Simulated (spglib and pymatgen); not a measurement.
Simulated powder pattern, Co Kα, λ = 1.79026 Å (kinematic, ideal powder, no thermal factors, no anomalous dispersion; the 14 strongest lines at most, above 1 %, up to 2θ = 90°):

| 2θ (°) | I/Imax (%) |
|---|---|
| 46.66 | 100 |
| 54.42 | 49 |
| 80.59 | 34 |

Question: Pick the candidate that matches the pattern.
A) Sb2Os, Pnnm (No. 58), a = 5.9654 Å, b = 6.7235 Å, c = 3.2431 Å, α = β = γ = 90.00°
B) TaS2, Fmm2 (No. 42), a = 3.3435 Å, b = 22.8620 Å, c = 5.7915 Å, α = β = γ = 90.00°
C) Ta3Os, Fm-3m (No. 225), a = b = c = 6.4456 Å, α = β = γ = 90.00°
D) TaOs3, Pm-3m (No. 221), a = b = c = 3.9150 Å, α = β = γ = 90.00°

Answer: D, TaOs3, Pm-3m (No. 221), a = b = c = 3.9150 Å, α = β = γ = 90.00°

Other candidates: Ta3Os, DFT-relaxed, Materials Project mp-1187197; TaS2, DFT-relaxed, Materials Project mp-1411; Sb2Os, DFT-relaxed, Materials Project mp-2695.

Structure: Materials Project mp-1187243, relaxed with DFT. By spglib and pymatgen, symprec 0.01 Å.
